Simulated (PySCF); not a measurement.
Gas-phase reaction: 3 ethylsilane + 3 C₄H₆ (butadiene) ⇌ 3 H₂CSiH₂ + 5 C₃H₆ (propylene)

Method: PySCF energies plus ideal-gas RRHO corrections (1 bar). † marks an energy on the PBE0/def2-TZVP geometry and frequencies; other levels use their own. CCSD(T) freezes the core. 6-31G* has spherical d functions here. All species are closed-shell singlets. B3LYP is the form with VWN-RPA correlation. H₂CSiH₂: computed as isolated molecules; such fragments, hydroxides, amides, oligomers or adducts are transient or little studied in the gas. CCSD(T) isn't extrapolated to the basis-set limit; its ΔH°(298 K) is 457.8 kJ in def2-SVP and 447.4 kJ in def2-TZVPP. The harmonic model lacks anharmonicity and excited electronic states, which grow with temperature; levels with a mode under 35 cm⁻¹ are left out. Internal rotation in ethylsilane, C₄H₆ (butadiene), C₃H₆ (propylene) is treated as a harmonic vibration of one conformer, which makes the entropy rough.

```tsv
level	ΔE electronic, kJ	ΔH°(298 K), kJ	ΔS°(298 K), J/K	ΔG°(2500 K), kJ
B3LYP/6-31G*	462	453	336	-326
BLYP/def2-TZVP†	396	388	334	-384
CCSD(T)/def2-TZVPP†	456	447	334	-324
HF/6-31G*	522	513	335	-264
PBE/def2-TZVP†	442	433	334	-338
PBE0/def2-QZVP†	472	464	334	-308
PBE0/def2-TZVP	476	467	334	-304
r2SCAN/def2-TZVP†	473	464	334	-307
ωB97M-V/def2-TZVP†	469	460	334	-311
```
ΔH° is lowest at BLYP/def2-TZVP† and highest at HF/6-31G*. No reference value is set beside these.
